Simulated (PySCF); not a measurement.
Gas-phase reaction: 2 ZrCl₃OH + 2 OH = 2 ZrCl₂(OH)₂ + Cl₂

Computed with PySCF and rigid-rotor harmonic-oscillator thermochemistry at 1 bar. † marks an energy on the PBE0/def2-TZVP geometry and frequencies. MP2 and CCSD(T) freeze the core. Open shells (unrestricted): OH (multiplicity 2, electronic degeneracy 4); the rest are closed-shell singlets. Spin-orbit splitting is ignored; it lowers the true energy and changes the entropy of OH. B3LYP is the form with VWN-RPA correlation. Zr: scalar-relativistic def2 core potential, no spin-orbit coupling. ZrCl₃OH, ZrCl₂(OH)₂: computed as isolated molecules; such fragments, hydroxides, amides, oligomers or adducts are transient or little studied in the gas. MP2 isn't extrapolated to the basis-set limit; its ΔH°(298 K) is -319.2 kJ in def2-SVP and -348.0 kJ in def2-TZVPP. CCSD(T) isn't extrapolated to the basis-set limit; its ΔH°(298 K) is -285.9 kJ in def2-SVP and -310.1 kJ in def2-TZVPP. The harmonic model lacks anharmonicity and excited electronic states, which grow with temperature; levels with a mode under 35 cm⁻¹ are left out. Soft modes under 120 cm⁻¹ make the harmonic entropy rough for ZrCl₃OH, ZrCl₂(OH)₂.

```json
[
 {"level": "B3LYP/def2-TZVP†", "ΔE electronic, kJ": "-327", "ΔH°(298 K), kJ": "-315", "ΔS°(298 K), J/K": "-129", "ΔG°(2500 K), kJ": "-16"},
 {"level": "BLYP/def2-TZVP†", "ΔE electronic, kJ": "-346", "ΔH°(298 K), kJ": "-334", "ΔS°(298 K), J/K": "-129", "ΔG°(2500 K), kJ": "-35"},
 {"level": "CCSD(T)/def2-SVP†", "ΔE electronic, kJ": "-298", "ΔH°(298 K), kJ": "-286", "ΔS°(298 K), J/K": "-129", "ΔG°(2500 K), kJ": "13"},
 {"level": "CCSD(T)/def2-TZVPP†", "ΔE electronic, kJ": "-322", "ΔH°(298 K), kJ": "-310", "ΔS°(298 K), J/K": "-129", "ΔG°(2500 K), kJ": "-11"},
 {"level": "HF/def2-TZVP†", "ΔE electronic, kJ": "-112", "ΔH°(298 K), kJ": "-100", "ΔS°(298 K), J/K": "-129", "ΔG°(2500 K), kJ": "199"},
 {"level": "M06-2X/def2-TZVP†", "ΔE electronic, kJ": "-345", "ΔH°(298 K), kJ": "-332", "ΔS°(298 K), J/K": "-129", "ΔG°(2500 K), kJ": "-33"},
 {"level": "MP2/def2-TZVPP†", "ΔE electronic, kJ": "-360", "ΔH°(298 K), kJ": "-348", "ΔS°(298 K), J/K": "-129", "ΔG°(2500 K), kJ": "-49"},
 {"level": "PBE/def2-TZVP†", "ΔE electronic, kJ": "-364", "ΔH°(298 K), kJ": "-352", "ΔS°(298 K), J/K": "-129", "ΔG°(2500 K), kJ": "-52"},
 {"level": "r2SCAN/def2-TZVP†", "ΔE electronic, kJ": "-314", "ΔH°(298 K), kJ": "-302", "ΔS°(298 K), J/K": "-129", "ΔG°(2500 K), kJ": "-3"},
 {"level": "LDA/def2-TZVP†", "ΔE electronic, kJ": "-481", "ΔH°(298 K), kJ": "-469", "ΔS°(298 K), J/K": "-129", "ΔG°(2500 K), kJ": "-169"},
 {"level": "ωB97M-V/def2-TZVP†", "ΔE electronic, kJ": "-345", "ΔH°(298 K), kJ": "-333", "ΔS°(298 K), J/K": "-129", "ΔG°(2500 K), kJ": "-34"}
]
```
ΔH° is lowest at LDA/def2-TZVP† and highest at HF/def2-TZVP†. No reference value is set beside these.
